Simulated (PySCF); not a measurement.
Gas-phase reaction: 2 GeO + 3 H → GeH3 + GeO2

Method: PySCF energies (xtb for GFN2) plus ideal-gas RRHO corrections (1 bar). † marks an energy on the PBE0/def2-TZVP geometry and frequencies; other levels use their own. MP2 freezes the core. 6-31G* has spherical d functions here. Open shells (unrestricted): H (multiplicity 2), GeH3 (multiplicity 2); the rest are closed-shell singlets. GFN2 has no spin-polarisation term. B3LYP is the form with VWN-RPA correlation. Ge: all electrons, no relativistic terms. GeH3, GeO2: computed as isolated molecules; such fragments, hydroxides, amides, oligomers or adducts are transient or little studied in the gas. MP2 isn't extrapolated to the basis-set limit.

```json
[
 {"level": "B3LYP/6-31G*", "ΔH°(298 K), kJ": "-427"},
 {"level": "GFN2-xTB", "ΔH°(298 K), kJ": "-429"},
 {"level": "HF/6-31G*", "ΔH°(298 K), kJ": "?"},
 {"level": "M06-2X/def2-TZVP†", "ΔH°(298 K), kJ": "?"},
 {"level": "MP2/def2-SVP†", "ΔH°(298 K), kJ": "?"},
 {"level": "MP2/def2-TZVPP†", "ΔH°(298 K), kJ": "?"},
 {"level": "PBE/def2-SVP", "ΔH°(298 K), kJ": "-437"},
 {"level": "PBE/def2-TZVP†", "ΔH°(298 K), kJ": "-448"},
 {"level": "PBE0/def2-SVP†", "ΔH°(298 K), kJ": "-454"},
 {"level": "r2SCAN/def2-TZVP†", "ΔH°(298 K), kJ": "-489"}
]
```

### Question
Some entries are withheld; supply them.

### Answer

- HF/6-31G*, ΔH°(298 K), kJ: -322
- M06-2X/def2-TZVP†, ΔH°(298 K), kJ: -480
- MP2/def2-SVP†, ΔH°(298 K), kJ: -387
- MP2/def2-TZVPP†, ΔH°(298 K), kJ: -432
